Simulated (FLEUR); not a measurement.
**Fixed-spin-moment curve of Mn3Sb with FLEUR**

Wanted: E(M) for Mn3Sb, with its minima.

Program: FLEUR MaX-R8.1. Level of theory: PBE; all-electron FLAPW, Dirac cores, scalar-relativistic bands. Results are calculated unless marked as measured.

**1. The structure**

Symmetry: Pm-3m, No. 221, cubic system. The conventional cell has a = 4.002 Å, b = 4.002 Å, c = 4.002 Å, α = 90.00°, β = 90.00°, γ = 90.00°. Nearest to Mn lie 4 Sb at 2.83 Å and 8 Mn at 2.83 Å. Nearest to Sb lie 12 Mn at 2.83 Å. Farther neighbours are not listed.

As a file:

```cif
data_structure
_symmetry_space_group_name_H-M 'P 1'
_symmetry_Int_Tables_number 1
_cell_length_a 4.0017
_cell_length_b 4.0017
_cell_length_c 4.0017
_cell_angle_alpha 90.000
_cell_angle_beta 90.000
_cell_angle_gamma 90.000
_cell_volume 64.08
loop_
_atom_site_label
_atom_site_type_symbol
_atom_site_fract_x
_atom_site_fract_y
_atom_site_fract_z
_atom_site_occupancy
Mn1 Mn 0.00000 0.50000 0.50000 1
Mn2 Mn 0.50000 0.00000 0.50000 1
Mn3 Mn 0.50000 0.50000 0.00000 1
Sb4 Sb 0.00000 0.00000 0.00000 1
```

**2. Unconstrained state**

The free run tells which range of moments is worth scanning.

inpgen writes inp.xml from crystal.txt; cutoffs, mixing, functional, smearing and local orbitals are then set in the file. The k list default-1 (kpts.xml, not shown) is a Γ-centred 8×8×8 mesh; where the ranks do not divide the number of points, some are split in two of half the weight.

Contents of inp.xml:

```
<?xml version="1.0" encoding="UTF-8" standalone="no"?>
<fleurInput fleurInputVersion="0.39">
   <comment>
      Mn3Sb
   </comment>
   <calculationSetup>
      <cutoffs Kmax="3.6" Gmax="10.8" GmaxXC="10.8" numbands="0"/>
      <scfLoop itmax="90" minDistance="0.00002" maxIterBroyd="15" imix="Anderson" alpha="0.05" precondParam="0.0" spinf="2.0" sdNocoIR="T"/>
      <coreElectrons ctail="T" frcor="F" kcrel="0" coretail_lmax="0"/>
      <xcFunctional name="pbe" relativisticCorrections="F"/>
      <magnetism jspins="2"/>
      <soc l_soc="F" theta="0.0" phi="0.0" spav="F"/>
      <expertModes spex="0" secvar="F"/>
      <geometryOptimization l_f="F" forcealpha="1.0" forcemix="BFGS" epsdisp="0.00001" epsforce="0.00001"/>
      <ldaU l_linMix="F" mixParam="0.05" spinf="1.0"/>
   </calculationSetup>
   <cell>
      <bzIntegration valenceElectrons="60.0" mode="hist" fermiSmearingEnergy="0.00183747">
         <kPointListSelection listName="default-1"/>
         <xi:include xmlns:xi="http://www.w3.org/2001/XInclude" href="kpts.xml"> </xi:include>
      </bzIntegration>
      <xi:include xmlns:xi="http://www.w3.org/2001/XInclude" href="sym.xml"> </xi:include>
      <bulkLattice scale="1.0">
         <bravaisMatrix>
            <row-1>    7.5621170328118188     0.0000000000000000     0.0000000000000000</row-1>
            <row-2>    0.0000000000000000     7.5621170328118188     0.0000000000000000</row-2>
            <row-3>    0.0000000000000000     0.0000000000000000     7.5621170328118188</row-3>
         </bravaisMatrix>
      </bulkLattice>
   </cell>
   <atomSpecies>
      <species name="Manganese 3.500" element="Mn" atomicNumber="25">
         <mtSphere radius="2.61" gridPoints="863" logIncrement="0.014"/>
         <atomicCutoffs lmax="10" lnonsphr="8"/>
         <electronConfig flipSpins="F">
            <coreConfig>(1s1/2) (2s1/2) (2p1/2) (2p3/2)</coreConfig>
            <valenceConfig>(3s1/2) (3p1/2) (3p3/2) (4s1/2) (3d3/2) (3d5/2)</valenceConfig>
            <stateOccupation state="(3d3/2)" spinUp="1.25" spinDown="0.75"/>
            <stateOccupation state="(3d5/2)" spinUp="3.0" spinDown="0.0"/>
         </electronConfig>
         <energyParameters s="4" p="4" d="3" f="4"/>
         <lo type="SCLO" l="0" n="3" eDeriv="0"/>
         <lo type="SCLO" l="1" n="3" eDeriv="0"/>
      </species>
      <species name="Antimony (Sb)" element="Sb" atomicNumber="51">
         <mtSphere radius="2.61" gridPoints="863" logIncrement="0.015"/>
         <atomicCutoffs lmax="10" lnonsphr="8"/>
         <electronConfig flipSpins="F">
            <coreConfig>(1s1/2) (2s1/2) (2p1/2) (2p3/2) (3s1/2) (3p1/2) (3p3/2) (4s1/2) (3d3/2) (3d5/2) (4p1/2) (4p3/2)</coreConfig>
            <valenceConfig>(5s1/2) (4d3/2) (4d5/2) (5p1/2) (5p3/2)</valenceConfig>
            <stateOccupation state="(5p1/2)" spinUp="0.500000" spinDown="0.500000"/>
            <stateOccupation state="(5p3/2)" spinUp="1.000000" spinDown="1.000000"/>
         </electronConfig>
         <energyParameters s="5" p="5" d="5" f="4"/>
         <lo type="SCLO" l="2" n="4" eDeriv="0"/>
      </species>
   </atomSpecies>
   <atomGroups>
      <atomGroup species="Manganese 3.500">
         <relPos label="                   1">.0000000000 1.000/2.000 1.000/2.000</relPos>
         <relPos label="                   2">1.000/2.000 .0000000000 1.000/2.000</relPos>
         <relPos label="                   3">1.000/2.000 1.000/2.000 .0000000000</relPos>
         <force calculate="T" relaxXYZ="TTT"/>
      </atomGroup>
      <atomGroup species="Antimony (Sb)">
         <relPos label="                   4">.0000000000 .0000000000 .0000000000</relPos>
         <force calculate="T" relaxXYZ="TTT"/>
      </atomGroup>
   </atomGroups>
   <output dos="F" band="F" slice="F">
      <bandDOS minEnergy="-.5*Htr" maxEnergy="0.5*Htr" sigma="0.015" storeEVData="T"/>
      <plotting iplot="0" polar="F">
         <plot TwoD="T" vec1="  1.0  0.0  0.0" vec2="  0.0  1.0  0.0" vec3="  0.0  0.0  1.0" zero="  0.0  0.0  0.0" file="plot"/>
      </plotting>
      <moessbauerParams electricFieldGradient="F" isomerShift="F" coreHyperfine="F" valenceHyperfine="F"/>
   </output>
</fleurInput>
```

Contents of crystal.txt:

```
Mn3Sb
&input film=F cartesian=F /
4.00170000000  0.00000000000  0.00000000000
0.00000000000  4.00170000000  0.00000000000
0.00000000000  0.00000000000  4.00170000000
1.8897261246
1.0 1.0 1.0

4
25 0.00000000000  0.50000000000  0.50000000000 : 3.500
25 0.50000000000  0.00000000000  0.50000000000 : 3.500
25 0.50000000000  0.50000000000  0.00000000000 : 3.500
51 0.00000000000  0.00000000000  0.00000000000

&kpt div1=8 div2=8 div3=8 gamma=T /
```

Run with:

```sh
OMP_NUM_THREADS=1 inpgen -f crystal.txt > inpgen.log  # inp.xml is then edited as shown
OMP_NUM_THREADS=1 mpirun -n 4 fleur_MPI > fleur.log
```

The program printed:

```text
Welcome to FLEUR        (www.flapw.de)
      MaX-Release 8.1          (www.max-centre.eu)

 ========== k-point set info ==========
 Selected k-point list: default-1
 k-point list type: mesh
 0 x 0 x 0
 Number of k points: 36

 ------------Calculation Setup---------------------------
 Number of MPI-tasks      :            4
 Number of PE/node        :            4
 Number of OMP-threads    :            1
 k-points in parallel     :            4
 pe's per k-point         :            1
 No of k-point loops      :            9
 Eigenvalue solver        :       lapack
 Number of basis functions:          400
 Approximate size of matrices (H+S) per k-point:         0.002 GB
 --------------------------------------------------------
 Iteration:     1   Distance:       7.08374975 me/bohr^3
 Iteration:     2   Distance:       6.21590424 me/bohr^3
 Iteration:     3   Distance:       5.75538447 me/bohr^3
 Iteration:     4   Distance:       4.10254147 me/bohr^3
 Iteration:     5   Distance:       2.48869451 me/bohr^3
 Iteration:     6   Distance:       2.22274324 me/bohr^3
 Iteration:     7   Distance:       2.16742399 me/bohr^3
 Iteration:     8   Distance:       1.58209282 me/bohr^3
 Iteration:     9   Distance:       1.45471608 me/bohr^3
 Iteration:    10   Distance:       0.72165692 me/bohr^3
 Iteration:    11   Distance:       0.47279853 me/bohr^3
 Iteration:    12   Distance:       0.06981137 me/bohr^3
 Iteration:    13   Distance:       0.18568148 me/bohr^3
 Iteration:    14   Distance:       0.03780328 me/bohr^3
 Iteration:    15   Distance:       0.06606187 me/bohr^3
 Iteration:    16   Distance:       0.06519901 me/bohr^3
 Iteration:    17   Distance:       0.02342344 me/bohr^3
 Iteration:    18   Distance:       0.01275562 me/bohr^3
 Iteration:    19   Distance:       0.01595605 me/bohr^3
 Iteration:    20   Distance:       0.02021370 me/bohr^3
 Iteration:    21   Distance:       0.00888301 me/bohr^3
 Iteration:    22   Distance:       0.00201054 me/bohr^3
 Iteration:    23   Distance:       0.00132764 me/bohr^3
 Iteration:    24   Distance:       0.00031126 me/bohr^3
 Iteration:    25   Distance:       0.00007988 me/bohr^3
 Iteration:    26   Distance:       0.00007062 me/bohr^3
 Iteration:    27   Distance:       0.00002862 me/bohr^3
 Iteration:    28   Distance:       0.00000113 me/bohr^3

 ********************************************************************
 Run finished successfully
 Stop message:
   all done
 ********************************************************************

--- out.xml (last complete iteration) ---
<iteration numberForCurrentRun="   28" overallNumber="   28">
         [... left out ...]
         <bandgap value="0.0030301196" units="eV"/>
         <sumValenceSingleParticleEnergies value="-42.1016263649" units="Htr"/>
         <FermiEnergy value="0.3376268156" units="Htr"/>
         <valenceDensity>
            <mtCharges spin="1">
               <mtCharge atomType="1" total="8.5904162" s="1.2158137" p="3.2287194" d="4.1244744" f="0.0165977"/>
               <mtCharge atomType="2" total="6.5063884" s="0.6455650" p="0.7607031" d="5.0661938" f="0.0272068"/>
            </mtCharges>
            <mtCharges spin="2">
               <mtCharge atomType="1" total="5.7216658" s="1.2143795" p="3.2337605" d="1.2577752" f="0.0132707"/>
               <mtCharge atomType="2" total="6.6883606" s="0.6443591" p="0.9663142" d="5.0565243" f="0.0190098"/>
            </mtCharges>
            <spinDependentCharge spin="1" total="34.1852426" interstitial="1.9076058" mtSpheres="32.2776369"/>
            <spinDependentCharge spin="2" total="25.8147574" interstitial="1.9613995" mtSpheres="23.8533579"/>
            <totalCharge value="60.0000000000"/>
         </valenceDensity>
         [... left out ...]
         <allElectronCharges>
            <spinDependentCharge spin="1" total="67.1852426" interstitial="1.9079482" mtSpheres="65.2772944"/>
            <spinDependentCharge spin="2" total="58.8147574" interstitial="1.9617473" mtSpheres="56.8530101"/>
            <totalCharge value="125.9999999852"/>
         </allElectronCharges>
         <magneticMomentsInMTSpheres units="muBohr">
            <globalMagMoment atomType="1" vec="0.00000   0.00000   2.86875"/>
            <localMagMoment atomType="1" vec="0.00000   0.00000   2.86875"/>
            <globalMagMoment atomType="2" vec="0.00000   0.00000  -0.18197"/>
            <localMagMoment atomType="2" vec="0.00000   0.00000  -0.18197"/>
         </magneticMomentsInMTSpheres>
         <moessbauerParams unitsHFF="kG" unitsIS="e/bohr^3" unitsEFG="Htr/bohr^2">
         </moessbauerParams>
         <totalEnergy value="    -9959.5799929372" units="Htr">
            <sumOfEigenvalues value="    -5937.1319303364">
               <coreElectrons value="-5895.0303039715"/>
               <valenceElectrons value="-42.1016263649"/>
            </sumOfEigenvalues>
            <densityCoulombPotentialIntegral value="-15871.6763268783"/>
            <densityEffectivePotentialIntegral value="-16298.2684966752"/>
            <chargeDenXCDenIntegral value="-327.7731963634"/>
            <FockExchangeEnergyValence value="0.0000000000"/>
            <FockExchangeEnergyCore value="0.0000000000"/>
            <atomTypeDependentContributions atomType="1">
               <electronNucleiInteractionDifferentMTs value="4149.6625047831"/>
               <MadelungTerm value="-23.0109179390"/>
            </atomTypeDependentContributions>
            <atomTypeDependentContributions atomType="2">
               <electronNucleiInteractionDifferentMTs value="7859.8890678942"/>
               <MadelungTerm value="-24.5427088572"/>
            </atomTypeDependentContributions>
            <tkbTimesEntropy value="0.0015120753"/>
            <freeEnergy value="-9959.5815050125"/>
            <extrapolationTo0K value="-9959.5807489749"/>
         </totalEnergy>
         <densityConvergence units="me/bohr^3">
            <chargeDensity spin="1" distance="0.0000007375"/>
            <chargeDensity spin="2" distance="0.0000004462"/>
            <overallChargeDensity distance="0.0000004551"/>
            <spinDensity distance="0.0000011309"/>
         </densityConvergence>
      </iteration>
```

The job ended after 70 s (4 MPI ranks of AMD EPYC 7R13 (Zen 3), shared host; peak memory 0.29 GiB).

Spin moment in the muffin-tin sphere by atom:

| atom | spin moment in the muffin-tin sphere (μB) |
| --- | --- |
| Mn1 | 2.87 |
| Mn2 | 2.87 |
| Mn3 | 2.87 |
| Sb4 | -0.18 |

Read from the output:

| Item | Value |
| --- | --- |
| free energy | -271014.0192 eV |
| program's band gap on this mesh (in a metal only a level spacing) | 0.003030 eV |
| magnetization | 8.370 μB |
| final state | ferromagnetic, with opposed induced moments |

After 28 cycles the largest moment stands at 2.87 μB.

**3. No spin polarisation**

Edit inp.xml of step 2 so:

```diff
@@ -10,3 +10,3 @@
       <xcFunctional name="pbe" relativisticCorrections="F"/>
-      <magnetism jspins="2"/>
+      <magnetism jspins="1"/>
       <soc l_soc="F" theta="0.0" phi="0.0" spav="F"/>
@@ -31,3 +31,3 @@
    <atomSpecies>
-      <species name="Manganese 3.500" element="Mn" atomicNumber="25">
+      <species name="Manganese (Mn)" element="Mn" atomicNumber="25">
          <mtSphere radius="2.61" gridPoints="863" logIncrement="0.014"/>
@@ -37,4 +37,4 @@
             <valenceConfig>(3s1/2) (3p1/2) (3p3/2) (4s1/2) (3d3/2) (3d5/2)</valenceConfig>
-            <stateOccupation state="(3d3/2)" spinUp="1.25" spinDown="0.75"/>
-            <stateOccupation state="(3d5/2)" spinUp="3.0" spinDown="0.0"/>
+            <stateOccupation state="(3d3/2)" spinUp="1.000000" spinDown="1.000000"/>
+            <stateOccupation state="(3d5/2)" spinUp="1.500000" spinDown="1.500000"/>
          </electronConfig>
@@ -58,3 +58,3 @@
    <atomGroups>
-      <atomGroup species="Manganese 3.500">
+      <atomGroup species="Manganese (Mn)">
          <relPos label="                   1">.0000000000 1.000/2.000 1.000/2.000</relPos>
```

Contents of crystal.txt:

```
Mn3Sb
&input film=F cartesian=F /
4.00170000000  0.00000000000  0.00000000000
0.00000000000  4.00170000000  0.00000000000
0.00000000000  0.00000000000  4.00170000000
1.8897261246
1.0 1.0 1.0

4
25 0.00000000000  0.50000000000  0.50000000000
25 0.50000000000  0.00000000000  0.50000000000
25 0.50000000000  0.50000000000  0.00000000000
51 0.00000000000  0.00000000000  0.00000000000

&kpt div1=8 div2=8 div3=8 gamma=T /
```

The program printed:

```text
[banner, memory and clock lines left out]
Welcome to FLEUR        (www.flapw.de)
      MaX-Release 8.1          (www.max-centre.eu)

 ========== k-point set info ==========
 Selected k-point list: default-1
 k-point list type: mesh
 0 x 0 x 0
 Number of k points: 36

 [... set-up left out ...]
 Iteration:     1   Distance:       8.51708188 me/bohr^3
 Iteration:     2   Distance:       7.63562219 me/bohr^3
 Iteration:     3   Distance:       6.17955203 me/bohr^3
 Iteration:     4   Distance:       2.48681584 me/bohr^3
 Iteration:     5   Distance:       2.36033278 me/bohr^3
 Iteration:     6   Distance:       1.24061892 me/bohr^3
 Iteration:     7   Distance:       0.74002780 me/bohr^3
 Iteration:     8   Distance:       0.33564828 me/bohr^3
[... lines left out ...]
 Iteration:    14   Distance:       0.00093245 me/bohr^3
 Iteration:    15   Distance:       0.00013719 me/bohr^3
 Iteration:    16   Distance:       0.00012001 me/bohr^3
 Iteration:    17   Distance:       0.00009142 me/bohr^3
 Iteration:    18   Distance:       0.00004096 me/bohr^3
 Iteration:    19   Distance:       0.00000714 me/bohr^3

 ********************************************************************
 Run finished successfully
 Stop message:
   all done
 ********************************************************************

--- out.xml (last complete iteration) ---
<iteration numberForCurrentRun="   19" overallNumber="   19">
         [... left out ...]
         <bandgap value="0.0012323583" units="eV"/>
         <sumValenceSingleParticleEnergies value="-42.5203943727" units="Htr"/>
         <FermiEnergy value="0.3267991302" units="Htr"/>
         [... left out ...]
         <totalEnergy value="    -9959.5007297691" units="Htr">
            <sumOfEigenvalues value="    -5938.5493235129">
               <coreElectrons value="-5896.0289291402"/>
               <valenceElectrons value="-42.5203943727"/>
            </sumOfEigenvalues>
         [... left out ...]
            <freeEnergy value="-9959.5062154530"/>
            <extrapolationTo0K value="-9959.5034726111"/>
         </totalEnergy>
         <densityConvergence units="me/bohr^3">
            <chargeDensity spin="1" distance="0.0000071363"/>
         </densityConvergence>
      </iteration>
```

It took 27 s on 4 MPI ranks; peak memory 0.26 GiB.

Numbers from this step:

| Quantity | Value |
| --- | --- |
| free energy | -271011.9704 eV |
| program's band gap on this mesh (in a metal only a level spacing) | 0.001232 eV |
| final state | non-magnetic (no spin polarisation) |

Its energy lies +2048.7 meV a cell from the free run's.

**4. Moment fixed at 8.475 μB**

Two Fermi energies hold the total moment; the run starts from the free run's density.

Edit inp.xml of step 3 so:

```diff
@@ -10,3 +10,3 @@
       <xcFunctional name="pbe" relativisticCorrections="F"/>
-      <magnetism jspins="1"/>
+      <magnetism jspins="2" fixed_moment="8.475"/>
       <soc l_soc="F" theta="0.0" phi="0.0" spav="F"/>
@@ -31,3 +31,3 @@
    <atomSpecies>
-      <species name="Manganese (Mn)" element="Mn" atomicNumber="25">
+      <species name="Manganese 3.500" element="Mn" atomicNumber="25">
          <mtSphere radius="2.61" gridPoints="863" logIncrement="0.014"/>
@@ -37,4 +37,4 @@
             <valenceConfig>(3s1/2) (3p1/2) (3p3/2) (4s1/2) (3d3/2) (3d5/2)</valenceConfig>
-            <stateOccupation state="(3d3/2)" spinUp="1.000000" spinDown="1.000000"/>
-            <stateOccupation state="(3d5/2)" spinUp="1.500000" spinDown="1.500000"/>
+            <stateOccupation state="(3d3/2)" spinUp="1.25" spinDown="0.75"/>
+            <stateOccupation state="(3d5/2)" spinUp="3.0" spinDown="0.0"/>
          </electronConfig>
@@ -58,3 +58,3 @@
    <atomGroups>
-      <atomGroup species="Manganese (Mn)">
+      <atomGroup species="Manganese 3.500">
          <relPos label="                   1">.0000000000 1.000/2.000 1.000/2.000</relPos>
```

Run with:

```sh
OMP_NUM_THREADS=1 mpirun -n 4 fleur_MPI > fleur.log
```

The program printed:

```text
[banner, memory and clock lines left out]
Welcome to FLEUR        (www.flapw.de)
      MaX-Release 8.1          (www.max-centre.eu)

 ========== k-point set info ==========
 Selected k-point list: default-1
 k-point list type: mesh
 0 x 0 x 0
 Number of k points: 36

 [... set-up left out ...]
 Iteration:     1   Distance:       0.72129607 me/bohr^3
 Iteration:     2   Distance:       0.68409432 me/bohr^3
 Iteration:     3   Distance:       0.20767450 me/bohr^3
 Iteration:     4   Distance:       0.03675634 me/bohr^3
 Iteration:     5   Distance:       0.02275201 me/bohr^3
 Iteration:     6   Distance:       0.01967387 me/bohr^3
 Iteration:     7   Distance:       0.00596978 me/bohr^3
 Iteration:     8   Distance:       0.00124006 me/bohr^3
 Iteration:     9   Distance:       0.00123856 me/bohr^3
 Iteration:    10   Distance:       0.00023901 me/bohr^3
 Iteration:    11   Distance:       0.00005872 me/bohr^3
 Iteration:    12   Distance:       0.00003373 me/bohr^3
 Iteration:    13   Distance:       0.00001359 me/bohr^3

 ********************************************************************
 Run finished successfully
 Stop message:
   all done
 ********************************************************************

--- out.xml (last complete iteration) ---
<iteration numberForCurrentRun="   13" overallNumber="   41">
         [... left out ...]
         <bandgap value="0.0012373386" units="eV"/>
         <sumValenceSingleParticleEnergies value="-20.6637776663" units="Htr"/>
         <bandgap value="0.0040265327" units="eV"/>
         <sumValenceSingleParticleEnergies value="-42.0848299341" units="Htr"/>
         <FermiEnergy value="0.3378700347" units="Htr"/>
         <FixedTotalMoment fermiEnergyUp="0.3385700524" fermiEnergyDown="0.3378700347" units="Htr"/>
         [... left out ...]
         <magneticMomentsInMTSpheres units="muBohr">
            <globalMagMoment atomType="1" vec="0.00000   0.00000   2.90198"/>
            <globalMagMoment atomType="2" vec="0.00000   0.00000  -0.18086"/>
         </magneticMomentsInMTSpheres>
         [... left out ...]
         <totalEnergy value="    -9959.5799840273" units="Htr">
            <sumOfEigenvalues value="    -5937.0822260916">
               <coreElectrons value="-5894.9973961575"/>
               <valenceElectrons value="-42.0848299341"/>
            </sumOfEigenvalues>
         [... left out ...]
            <freeEnergy value="-9959.5814675994"/>
            <extrapolationTo0K value="-9959.5807258133"/>
         </totalEnergy>
         <densityConvergence units="me/bohr^3">
            <chargeDensity spin="1" distance="0.0000082491"/>
            <chargeDensity spin="2" distance="0.0000078987"/>
            <overallChargeDensity distance="0.0000087332"/>
            <spinDensity distance="0.0000135870"/>
         </densityConvergence>
      </iteration>
```

Elapsed: 33 s, on 4 MPI ranks; peak memory 0.28 GiB; 2.2 min of CPU time.

Read from the output:

* magnetization: 8.475 μB

Its energy lies +1.0 meV a cell from the free run's.

(Continued in part 2 of 2.)

[Logs and program files are shortened in this print: banners, set-up blocks, solver, clock and traceback lines can be left out without a mark of their own.]

[Logs are printed without paths, hosts, clocks, repeated set-up lines and the standing remarks that a program may print on its own settings, such as how far it seeks lower states.]

[Hosts, paths, dates, database ids (printed as entryN), source tags and the programs' standing remarks are cut or masked in the printed files.]

[Where a cell is said to come from a database of computed structures, the database is the Materials Project.]
